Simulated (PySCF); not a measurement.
Gas-phase reaction: 2 InH + C₃H₄ (propyne) + 3 CH₄ ⇌ 2 In(CH₃)₃

Energies from PySCF, thermal terms from the rigid-rotor harmonic-oscillator model, ideal gas at 1 bar. † marks an energy on the PBE0/def2-TZVP geometry and frequencies; other levels use their own. All species are closed-shell singlets. In: scalar-relativistic def2 core potential, no spin-orbit coupling. Methyl groups turn as free rotors in In(CH₃)₃. InH: computed as isolated molecules; such fragments, hydroxides, amides, oligomers or adducts are transient or little studied in the gas. The harmonic model lacks anharmonicity and excited electronic states, which grow with temperature; levels with a mode under 35 cm⁻¹ are left out. Soft modes under 120 cm⁻¹ make the harmonic entropy rough for In(CH₃)₃.

ΔH° and ΔS° at 298 K: PBE/def2-SVP -184 kJ, -475 J/K; PBE/def2-TZVP† -201 kJ, -479 J/K; PBE0/def2-SVP† -211 kJ, -479 J/K; PBE0/def2-TZVP -228 kJ, -479 J/K; r2SCAN/def2-TZVP† -237 kJ, -479 J/K; ωB97M-V/def2-TZVP† -231 kJ, -479 J/K.

Problem. With the heat capacities included, give log10 K (1 bar) at 600, 800, 1000, 2000, 2500 K from PBE/def2-SVP, PBE/def2-TZVP†, PBE0/def2-SVP†, PBE0/def2-TZVP, r2SCAN/def2-TZVP†, ωB97M-V/def2-TZVP†.

Solution. 
| T (K) | PBE/def2-SVP | PBE/def2-TZVP† | PBE0/def2-SVP† | PBE0/def2-TZVP | r2SCAN/def2-TZVP† | ωB97M-V/def2-TZVP† |
|---|---|---|---|---|---|---|
| 600 | -8.6 | -7.4 | -6.5 | -5.0 | -4.2 | -4.8 |
| 800 | -12.4 | -11.6 | -10.9 | -9.8 | -9.2 | -9.6 |
| 1000 | -14.6 | -14.0 | -13.5 | -12.6 | -12.1 | -12.4 |
| 2000 | -18.7 | -18.5 | -18.2 | -17.8 | -17.5 | -17.7 |
| 2500 | -19.4 | -19.2 | -19.0 | -18.7 | -18.5 | -18.6 |
